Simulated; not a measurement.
# Preparing Rb2LiYF6 (Fm-3m) as a host crystal

Aim: the runs on the perfect crystal Rb2LiYF6 (Fm-3m) that a defect calculation needs first.

Program: an electronic-structure code. Level of theory: plane-wave PAW DFT, PBEsol; relaxation of the host's cell and atoms; PAW set soft_1, in the first sound run; inputs show where later runs differ. Results are calculated unless marked as measured.

This is a report of a sequence of runs, with most program output left out.

**1. The starting structure**

Symmetry: Fm-3m, No. 225, cubic system. The conventional cell has a = 8.713 Å, b = 8.713 Å, c = 8.713 Å, α = 90.00°, β = 90.00°, γ = 90.00°. Nearest to Rb lie 12 F at 3.08 Å. Nearest to Li lie 6 F at 2.16 Å. Nearest to Y lie 6 F at 2.19 Å. F has 1 Li at 2.16 Å and 1 Y at 2.19 Å and 4 Rb at 3.08 Å nearest. Farther neighbours and most contacts between anions are not listed.

**2. Host cell relaxation**

Cell and atoms are relaxed together, until forces and stress fall under their thresholds.

File cell/input.yaml:

```yaml
crystal:
  lattice:
    - [0.0, 4.356626, 4.356626]
    - [4.356626, 0.0, 4.356626]
    - [4.356626, 4.356626, 0.0]
  atoms:
    - { symbol: Rb, position: [0.75, 0.75, 0.75] }
    - { symbol: Rb, position: [0.25, 0.25, 0.25] }
    - { symbol: Li, position: [0.5, 0.5, 0.5] }
    - { symbol: "Y", position: [0.0, 0.0, 0.0] }
    - { symbol: F, position: [0.74819, 0.25181, 0.25181] }
    - { symbol: F, position: [0.25181, 0.25181, 0.74819] }
    - { symbol: F, position: [0.25181, 0.74819, 0.74819] }
    - { symbol: F, position: [0.25181, 0.74819, 0.25181] }
    - { symbol: F, position: [0.74819, 0.25181, 0.74819] }
    - { symbol: F, position: [0.74819, 0.74819, 0.25181] }
basis:
  ecutwfc: 420
  xc_grid: 2
hamiltonian:
  xc: pbesol
  pseudopotentials: { kind: paw, paw: { folder: soft_1 }, xc_functional: pbe }
kpoints:
  mp_grid: { grid: [6, 6, 6] }
scf:
  occupations: { method: fixed }
  max_iter: 100
relax:
  f_tol: 0.005
  max_steps: 60
  cell: {}
output:
  forces: true
  stress: true
checkpoint:
  write: "../cell.run"
  compress: false
  write_wavefunctions: false
  write_every: 100000
```

Started as:

```
dft run input.yaml --threads 8 --pin off --max-ram 15073MiB --backend cpu --events-out ev --progress --plain --runs-dir out
```

Wall time 5 s (8 threads of Arm Neoverse V2, shared host); peak memory 0.72 GiB.

Step by step:

```csv
step,energy less that of the first step (eV),largest force component (eV/Å),pressure (GPa),volume (Å³)
1,0.0000,0.3089,-3.21,165.38
2,-0.1006,0.2286,0.31,156.70
3,-0.1143,0.0080,-0.03,155.39
4,-0.1147,0.0002,0.00,155.19
5,-0.1036,0.0004,-0.18,155.19
6,-0.1051,0.0006,0.01,154.53
7*,-0.1037,0.0005,0.00,154.53
```

Relaxation steps marked * repeat the geometry before them on a plane-wave basis chosen anew for their cell, so energy and pressure can jump there. The log counts 2 steps on a newly chosen plane-wave basis, not all of them marked here; energy and pressure can jump at such steps.

The run keeps the 48 symmetry operations that it works with, so distortions that break them were not tested.

```csv
"conventional cell, symmetrised",before,after,change
a (Å),8.713,8.518,-2.2 %
b (Å),8.713,8.518,-2.2 %
c (Å),8.713,8.518,-2.2 %
volume (Å³/atom),16.54,15.45,-6.6 %
```

The atoms that moved most (Å, as changes of fractional coordinates times the final cell):

```csv
atom,dx,dy,dz,length
F6,0.000,0.000,0.012,0.012
F5,0.012,0.000,0.000,0.012
F8,0.000,0.012,0.000,0.012
F7,-0.012,0.000,0.000,0.012
F10,0.000,0.000,-0.012,0.012
F9,0.000,-0.012,0.000,0.012
```

Numbers from this step:

* pressure: -0.002971 GPa

The relaxation ends with a largest force component of 5.0e-4 eV/Å and a pressure of 0.00 GPa.

**3. Dielectric tensors of the host**

The response to a uniform electric field gives the electronic dielectric tensor.

This step: plane-wave PAW DFPT, PBEsol; dielectric tensors, Born charges and zone-centre modes of the host; PAW set soft_1.

File eps/input.yaml:

```yaml
crystal:
  lattice:
    - [0.0, 4.259207973, 4.259207973]
    - [4.259207973, 0.0, 4.259207973]
    - [4.259207973, 4.259207973, 0.0]
  atoms:
    - { symbol: Rb, position: [0.75, 0.75, 0.75] }
    - { symbol: Rb, position: [0.25, 0.25, 0.25] }
    - { symbol: Li, position: [0.5, 0.5, 0.5] }
    - { symbol: "Y", position: [0.0, 0.0, 0.0] }
    - { symbol: F, position: [0.7467295193, 0.2532704807, 0.2532704807] }
    - { symbol: F, position: [0.2532704807, 0.2532704807, 0.7467295193] }
    - { symbol: F, position: [0.2532704807, 0.7467295193, 0.7467295193] }
    - { symbol: F, position: [0.2532704807, 0.7467295193, 0.2532704807] }
    - { symbol: F, position: [0.7467295193, 0.2532704807, 0.7467295193] }
    - { symbol: F, position: [0.7467295193, 0.7467295193, 0.2532704807] }
basis:
  ecutwfc: 420
hamiltonian:
  xc: pbesol
  pseudopotentials: { kind: paw, paw: { folder: soft_1 }, xc_functional: pbe }
kpoints:
  mp_grid: { grid: [5, 5, 5] }
scf:
  occupations: { method: fixed }
  max_iter: 100
phonons:
  method: dfpt
  dielectric: true
  rigid_motions: translations
```

It took 56 s on 8 threads; peak memory 2.2 GiB.

Electronic dielectric tensor:

```
2.27 0.00 0.00
0.00 2.27 0.00
0.00 0.00 2.27
```

Static dielectric tensor:

```
10.04  0.00  0.00
 0.00 10.04  0.00
 0.00  0.00 10.04
```

The electronic dielectric tensor is isotropic, 2.27. The static dielectric tensor is isotropic, 10.04.

**4. Primitive cell on a dense mesh**

A dense mesh gives the host's converged energy, against which the supercell's sampling is tested.

This step: plane-wave PAW DFT, PBEsol; single point of the host's primitive cell on a dense mesh; PAW set soft_1.

dense/input.yaml, as its differences from eps/input.yaml of step 3:

```diff
@@ -18,2 +18,3 @@
   ecutwfc: 420
+  xc_grid: 2
 hamiltonian:
@@ -22,9 +23,5 @@
 kpoints:
-  mp_grid: { grid: [5, 5, 5] }
+  mp_grid: { grid: [6, 6, 6] }
 scf:
-  occupations: { method: fixed }
-  max_iter: 100
-phonons:
-  method: dfpt
-  dielectric: true
-  rigid_motions: translations
+  occupations: { method: fermi_dirac, width: 0.01 }
+  max_iter: 80
```

It took 0.84 s on 8 threads; peak memory 0.67 GiB.

**5. Self-consistent run**

This step: plane-wave PAW DFT, PBEsol; single point of the defect-free supercell, a test of its k-points; PAW set soft_1.

System of this step: Rb2LiYF6 (Fm-3m). Symmetry: Fm-3m, No. 225, cubic system. The conventional cell has a = 8.518 Å, b = 8.518 Å, c = 8.518 Å, α = 90.00°, β = 90.00°, γ = 90.00°. Nearest to Rb lie 12 F at 3.01 Å. Nearest to Li lie 6 F at 2.10 Å. Y has 6 F at 2.16 Å nearest. F has 1 Li at 2.10 Å and 1 Y at 2.16 Å and 4 Rb at 3.01 Å nearest. Farther neighbours and most contacts between anions are not listed.

File pristine.sampling/input.yaml:

```yaml
crystal:
  lattice:
    - [8.5184159459, 0.0, 0.0]
    - [0.0, 8.5184159459, 0.0]
    - [0.0, 0.0, 8.5184159459]
  atoms:
    - { symbol: Rb, position: [0.25, 0.25, 0.75] }
    - { symbol: Rb, position: [0.25, 0.75, 0.25] }
    - { symbol: Rb, position: [0.75, 0.25, 0.25] }
    - { symbol: Rb, position: [0.75, 0.75, 0.75] }
    - { symbol: Rb, position: [0.25, 0.25, 0.25] }
    - { symbol: Rb, position: [0.25, 0.75, 0.75] }
    - { symbol: Rb, position: [0.75, 0.25, 0.75] }
    - { symbol: Rb, position: [0.75, 0.75, 0.25] }
    - { symbol: Li, position: [0.0, 0.0, 0.5] }
    - { symbol: Li, position: [0.0, 0.5, 0.0] }
    - { symbol: Li, position: [0.5, 0.0, 0.0] }
    - { symbol: Li, position: [0.5, 0.5, 0.5] }
    - { symbol: "Y", position: [0.0, 0.0, 0.0] }
    - { symbol: "Y", position: [0.0, 0.5, 0.5] }
    - { symbol: "Y", position: [0.5, 0.0, 0.5] }
    - { symbol: "Y", position: [0.5, 0.5, 0.0] }
    - { symbol: F, position: [0.2532704807, 0.0, 0.0] }
    - { symbol: F, position: [0.2532704807, 0.5, 0.5] }
    - { symbol: F, position: [0.7532704807, 0.0, 0.5] }
    - { symbol: F, position: [0.7532704807, 0.5, 0.0] }
    - { symbol: F, position: [0.0, 0.0, 0.2532704807] }
    - { symbol: F, position: [0.0, 0.5, 0.7532704807] }
    - { symbol: F, position: [0.5, 0.0, 0.7532704807] }
    - { symbol: F, position: [0.5, 0.5, 0.2532704807] }
    - { symbol: F, position: [0.2467295193, 0.0, 0.5] }
    - { symbol: F, position: [0.2467295193, 0.5, 0.0] }
    - { symbol: F, position: [0.7467295193, 0.0, 0.0] }
    - { symbol: F, position: [0.7467295193, 0.5, 0.5] }
    - { symbol: F, position: [0.0, 0.2532704807, 0.0] }
    - { symbol: F, position: [0.0, 0.7532704807, 0.5] }
    - { symbol: F, position: [0.5, 0.2532704807, 0.5] }
    - { symbol: F, position: [0.5, 0.7532704807, 0.0] }
    - { symbol: F, position: [0.0, 0.2467295193, 0.5] }
    - { symbol: F, position: [0.0, 0.7467295193, 0.0] }
    - { symbol: F, position: [0.5, 0.2467295193, 0.0] }
    - { symbol: F, position: [0.5, 0.7467295193, 0.5] }
    - { symbol: F, position: [0.0, 0.0, 0.7467295193] }
    - { symbol: F, position: [0.0, 0.5, 0.2467295193] }
    - { symbol: F, position: [0.5, 0.0, 0.2467295193] }
    - { symbol: F, position: [0.5, 0.5, 0.7467295193] }
basis:
  ecutwfc: 420
  xc_grid: 2
hamiltonian:
  xc: pbesol
  pseudopotentials: { kind: paw, paw: { folder: soft_1 }, xc_functional: pbe }
kpoints:
  mp_grid: { grid: [1, 1, 1], shift: [0.25, 0.25, 0.25] }
scf:
  occupations: { method: fermi_dirac, width: 0.01 }
  max_iter: 80
```

The job ended after 1.2 s (8 threads; peak memory 0.95 GiB).

Numbers from this step:

| Property | Result |
| --- | --- |
| energy over dense mesh | 7.02e-5 eV/atom |

**6. Defect free supercell relaxed from its symmetric sites**

This cell, the one that will hold the defects, is built from the relaxed host. Its coarser k-points can move the atoms a little, so it is relaxed from the symmetric sites, as the reference for the test of stability.

This step: plane-wave PAW DFT, PBEsol; relaxation of the defect-free supercell from its symmetric sites; PAW set soft_1.

pristine.symmetric/input.yaml, as its differences from pristine.sampling/input.yaml of step 5:

```diff
@@ -57 +57,12 @@
   max_iter: 80
+output:
+  forces: true
+relax:
+  f_tol: 0.01
+  max_steps: 60
+  escape_saddle: false
+checkpoint:
+  write: "../pristine.symmetric.run"
+  compress: false
+  write_wavefunctions: false
+  write_every: 100000
```

Wall time 2.1 s (8 threads); peak memory 0.96 GiB.

No atom moved by 0.005 Å in the relaxation.

**7. Defect free supercell relaxed from displaced atoms**

This step: plane-wave PAW DFT, PBEsol; relaxation of the defect-free supercell from random displacements, a test of the host's stability; PAW set soft_1.

pristine.rattled/input.yaml, as its differences from pristine.symmetric/input.yaml of step 6:

```diff
@@ -61,6 +61,6 @@
   f_tol: 0.01
-  max_steps: 60
-  escape_saddle: false
+  max_steps: 120
+  random_displacement: { amplitude: 0.08, seed: 8056 }
 checkpoint:
-  write: "../pristine.symmetric.run"
+  write: "../pristine.rattled.run"
   compress: false
```

Run time: 8.6 s. Hardware: 8 threads; peak memory 1 GiB; 58 s of CPU time.

Step by step:

```csv
step,energy less that of the first step (eV),largest force component (eV/Å)
1,0.0000,2.1028
2,-0.3987,0.3394
3,-0.6450,0.0170
4,-0.6464,0.0018
```

The relaxation ends 16 meV an atom lower than the displaced start, with a largest force component of 0.0018 eV/Å.

**8. Outcome**

| Quantity | Value |
| --- | --- |
| primitive cell vectors, lengths | 6.023, 6.023, 6.023 Å |
| electronic dielectric constant | 2.27 |
| static dielectric constant | 10.04 |
| gap on the k-mesh of the response run (PBEsol) | 7.09 eV |
| supercell relaxed in its symmetry less the displaced and relaxed one | 0.000 eV |
| energy an atom at one point at (¼, ¼, ¼) less that on the dense mesh | 0.000 eV |

What this shows: Step 7: The energy fell by 0.646 eV from the randomly displaced start; the atoms end within 0.005 Å of the sites as typed, once the mean shift is taken out. The displaced cell ends within 0.01 eV of the symmetric one relaxed in its symmetry, so no lower structure shows in this supercell. The k-mesh can miss the band edges, so this gap is an upper bound at this level. All at zero temperature.

[Logs are printed without paths, hosts, clocks, repeated set-up lines and the standing remarks that a program may print on its own settings, such as how far it seeks lower states.]

[Hosts, paths, dates, database ids (printed as entryN), source tags and the programs' standing remarks are cut or masked in the printed files.]

[Runs of the host that timed out are not shown.]

[For some hosts the program warned that the k-mesh of the response run may be too coarse for force constants and the static dielectric constant; such warnings are not always shown.]
